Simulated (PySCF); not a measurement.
Gas-phase reaction: BH₃ + N → HBNH + H

Method: PySCF energies plus ideal-gas RRHO corrections (1 bar). † marks an energy on the PBE0/def2-TZVP geometry and frequencies; other levels use their own. CCSD(T) freezes the core. Open shells (unrestricted): N (multiplicity 4), H (multiplicity 2); the rest are closed-shell singlets. HBNH: computed as isolated molecules; such fragments, hydroxides, amides, oligomers or adducts are transient or little studied in the gas. CCSD(T) isn't extrapolated to the basis-set limit.

M06-2X/def2-TZVP† gives ΔH°(298 K) = -306 kJ.

**Question.** What do CCSD(T)/def2-SVP†, PBE0/def2-TZVP, PBE/def2-TZVP† give?

**Answer.** CCSD(T)/def2-SVP†: -267 kJ; PBE0/def2-TZVP: -315 kJ; PBE/def2-TZVP†: -363 kJ. For scale, ΔH°(298 K) is -306 kJ at this level, -313 kJ at ωB97M-V/def2-TZVP†, and runs from -579 to -40 kJ over the 20 levels computed.
